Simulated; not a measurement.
The lowest singlet and triplet of AlF (SMILES [F][Al]); geometries from B3LYP-D3(BJ)/def2-TZVP, each state relaxed from the structure named, with no frequency check.
Singlet (charge 0, multiplicity 1):
```xyz
2

F      0.00000     0.00000    -0.98777
Al     0.00000     0.00000     0.68384
```

```json
[
 {"level": "R-HF/cc-pV(Q+d)Z", "gap E(singlet) − E(triplet), vertical, at the singlet's geometry (eV)": "-2.334", "cost": "-"},
 {"level": "R-r2SCAN/def2-TZVPP", "gap E(singlet) − E(triplet), vertical, at the singlet's geometry (eV)": "-2.945", "cost": "×2"},
 {"level": "U-r2SCAN/def2-TZVPP", "gap E(singlet) − E(triplet), vertical, at the singlet's geometry (eV)": "-2.945", "cost": "×3"},
 {"level": "U-B3LYP/def2-TZVPP", "gap E(singlet) − E(triplet), vertical, at the singlet's geometry (eV)": "-3.384", "cost": "×2"},
 {"level": "U-BHLYP/def2-TZVPP", "gap E(singlet) − E(triplet), vertical, at the singlet's geometry (eV)": "-3.329", "cost": "×1"},
 {"level": "R-wB97X-V/def2-TZVPP", "gap E(singlet) − E(triplet), vertical, at the singlet's geometry (eV)": "-3.356", "cost": "×3"},
 {"level": "U-wB97X-V/def2-TZVPP", "gap E(singlet) − E(triplet), vertical, at the singlet's geometry (eV)": "-3.356", "cost": "×4"},
 {"level": "U-SCS-MP2/cc-pV(Q+d)Z", "gap E(singlet) − E(triplet), vertical, at the singlet's geometry (eV)": "-3.251", "cost": "-"},
 {"level": "U-CCSD/cc-pV(T+d)Z", "gap E(singlet) − E(triplet), vertical, at the singlet's geometry (eV)": "-3.269", "cost": "-"},
 {"level": "R-CCSD(T)/cc-pV(Q+d)Z", "gap E(singlet) − E(triplet), vertical, at the singlet's geometry (eV)": "-3.273", "cost": "×10"},
 {"level": "R-CCSDT/cc-pV(T+d)Z", "gap E(singlet) − E(triplet), vertical, at the singlet's geometry (eV)": "-3.289", "cost": "-"},
 {"level": "SA-CASSCF(2,3)/cc-pV(D+d)Z", "gap E(singlet) − E(triplet), vertical, at the singlet's geometry (eV)": "-3.245", "cost": "-"},
 {"level": "SC-NEVPT2 on SA-CASSCF(2,3)/cc-pV(Q+d)Z", "gap E(singlet) − E(triplet), vertical, at the singlet's geometry (eV)": "-3.241", "cost": "-"},
 {"level": "FIC-MRCISD+Q on SA-CASSCF(2,3)/cc-pV(Q+d)Z", "gap E(singlet) − E(triplet), vertical, at the singlet's geometry (eV)": "-3.261", "cost": "-"}
]
```

The rows run from -3.384 (U-B3LYP/def2-TZVPP) to -2.334 eV (R-HF/cc-pV(Q+d)Z). The 4 U-functionals in def2-TZVPP without D3 or D4 span 0.438, from U-B3LYP to U-r2SCAN.

A positive gap puts the triplet lower; no zero-point energy. R- takes a restricted singlet. U- takes an unrestricted singlet (broken symmetry where lower, unprojected). The triplet is unrestricted in single-reference levels. Active spaces average the two states.

Correlated levels freeze the cores.

Run with Gaussian orbitals. Values without a source in brackets are computed.

Costs are rough ratios of core time to R-PBE/def2-TZVPP (about 0.9 s over the structures, on one shared machine); a dash marks a level with no comparable run of its own.
